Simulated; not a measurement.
Job for the program: R-RI-MP2/cc-pVQZ on C2H6O2 (SMILES OCCO), a point of a torsion scan. Files ending in .json are basis or fitting sets from the Basis Set Exchange.

Input for the program:
```yaml
crystal:
  periodic: [false, false, false]
  atoms:
    - {symbol: O, position_ang: [1.46822092, -0.28438685, 0.64178468]}
    - {symbol: C, position_ang: [0.58372991, 0.63344610, 0.04301183]}
    - {symbol: C, position_ang: [-0.76347960, -0.00464142, -0.36530898]}
    - {symbol: O, position_ang: [-1.86895337, 0.58573777, 0.26871823]}
    - {symbol: H, position_ang: [1.73159945, -0.94206873, -0.01057808]}
    - {symbol: H, position_ang: [0.40151749, 1.40089570, 0.79985664]}
    - {symbol: H, position_ang: [1.05811419, 1.11487765, -0.82111309]}
    - {symbol: H, position_ang: [-0.94602393, 0.12152632, -1.43447934]}
    - {symbol: H, position_ang: [-0.72237076, -1.08173793, -0.14215358]}
    - {symbol: H, position_ang: [-1.77028489, 0.48326350, 1.22242814]}
basis:
  gaussian:
    orbitals: cc-pVQZ
    fitting: {mean_field: def2-universal-JKFIT, correlation: cc-pVQZ-RIFIT.json}
magnetization: {spin_polarized: false}
correlation: {method: mp2, electrons: outside_noble_gas}
scf: {lower_state_search: off}
```

Output:

```
WARN dft: RAYON_NUM_THREADS=2 ignored (pool sized by the plan → 2); use --threads N
Functional definition: HF
these checks for a lower state are left out or cut short: stability, starts, cluster_reference, orbital_swaps, neighbouring_geometries, increment
integrals: 0.55 GiB planned
412 factors; integrals over basis functions are off by at most 3.9e0 eV
mean field: 0.87 GiB planned
mean field evaluation 1: about -6228.9297 eV, gradient 4.1e1 eV
mean field evaluation 2: about -6231.5204 eV, gradient 2.3e1 eV
mean field evaluation 4: about -6232.3698 eV, gradient 8.7e-1 eV
mean field -6232.37284261 eV, -229.0354775117 hartree, gradient 2.9e-6 eV, S^2 0.000000; 0 other end points of the search recorded, 0 dependent functions left out
4 core orbitals not correlated
858 factors; their error is unknown
reference -6232.37284261 eV, -229.0354775117 hartree; 13, 13 occupied and 383, 383 virtual orbitals, 858 factors
second order -24.33407872 eV of doubles, -0.00000000 eV of singles
Total energy: -6256.70692132 eV, -229.9297384103 hartree
Checks for a lower state left out: stability, starts, cluster_reference, orbital_swaps, neighbouring_geometries, increment
```

Self-consistency was reached.

Cost: roughly 6 core-seconds.
